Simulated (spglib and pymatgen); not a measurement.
Space group P6₃mc (No. 186); a = b = 5.6615 Å, c = 9.2052 Å, α = β = 90.00°, γ = 120.00°

```tsv
atom	site	symmetry	x	y	z
K	2a	3m.	0.0000	0.0000	0.1016
K	2b	3m.	0.6667	0.3333	0.3736
Mn	2b	3m.	0.3333	0.6667	0.2565
F	6c	.m.	0.0335	0.5167	0.1410
F	6c	.m.	0.1787	0.3574	0.3651
```

**Question.** Do the factor-group analysis of the Γ-point phonons.

**Answer.** Point group 6mm, 18 atoms in the primitive cell, 54 modes. Γ = 7A1 + 2A2 + 7B1 + 2B2 + 9E1 + 9E2. Acoustic: A1 + E1. IR active: 6A1 + 8E1. Raman active: 6A1 + 8E1 + 9E2. Silent: 2A2 + 7B1 + 2B2. (Labels as in phonopy's character tables, standard setting.)

Coordinates from mp-560127 of the Materials Project (computed, not measured). By spglib and pymatgen, symprec 0.01 Å.
